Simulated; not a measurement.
An input for the program (CsHS (I4/m)):

```yaml
crystal:
  lattice:
    - [-4.154961405, 4.154961405, 4.58144418]
    - [4.154961405, -4.154961405, 4.58144418]
    - [4.154961405, 4.154961405, -4.58144418]
  atoms:
    - { symbol: Cs, position: [0.25, 0.75, 0.5] }
    - { symbol: Cs, position: [0.26720894, 0.26720894, 0.0] }
    - { symbol: Cs, position: [0.73279106, 0.73279106, 0.0] }
    - { symbol: Cs, position: [0.75, 0.25, 0.5] }
    - { symbol: H, position: [0.08607895, 0.24183836, 0.3279173] }
    - { symbol: H, position: [0.24183836, 0.91392105, 0.15575941] }
    - { symbol: H, position: [0.75816164, 0.08607895, 0.84424059] }
    - { symbol: H, position: [0.91392105, 0.75816164, 0.6720827] }
    - { symbol: S, position: [0.24180129, 0.7513229, 0.99312419] }
    - { symbol: S, position: [0.2486771, 0.24180129, 0.49047839] }
    - { symbol: S, position: [0.7513229, 0.75819871, 0.50952161] }
    - { symbol: S, position: [0.75819871, 0.2486771, 0.00687581] }
kpoints:
  mp_grid: { grid: [6, 6, 6] }
hamiltonian:
  xc: pbe
  pseudopotentials: { kind: paw, paw: { folder: soft_1 } }
scf:
  occupations: { method: fixed }
gw:
  n_empty_bands: 216
  ecut_chi: 110
  qp_bands: [v1, c1]
  qp_kpoints: []
  bse:
    transition_bands: [v4, c3]
    qp_source: scissors
    spin: singlet
    broadening: 0.1
    e_max: 8
    de: 0.05
    n_excitons: 8
    scissors: 1.976
```

```sh
dft run input.yaml --threads 2 --pin off --max-ram 92160MiB --backend cuda --events-out ev --progress --plain --runs-dir out --devices 1 --max-vram 13GiB
```

Q: How long will it take on 1 × NVIDIA H100 80GB HBM3 (shared by 6 runs) with 2 threads of AMD EPYC 7R13 (Zen 3), shared host, and how much memory?

It took 3.2 min; on shared hardware allow 97 s to 6.5 min. Peak host memory was 5.2 GiB. The sizes that set the cost: 6211 plane waves a state, 36 irreducible k points, 248 bands summed, 847 plane waves in the screening, 2603 rows in the electron-hole matrix and 8 SCF cycles.

The kernel grows as the square of the matrix size, and full diagonalisation as its cube.

[Paths, hosts, dates, memory and timing lines, banners, echoed tables and standing remarks are left out of the program output.]

[Logs are printed without paths, hosts, clocks, repeated set-up lines and the standing remarks that a program may print on its own settings, such as how far it seeks lower states.]

[Runs of the session that timed out or met a known fault of the program may be left out.]

[Cells called generated may have been cut or substituted from an entry of the Crystallography Open Database or the Materials Project.]

[Hosts, paths, dates, database ids (printed as entryN), source tags and the programs' standing remarks are cut or masked in the printed files.]
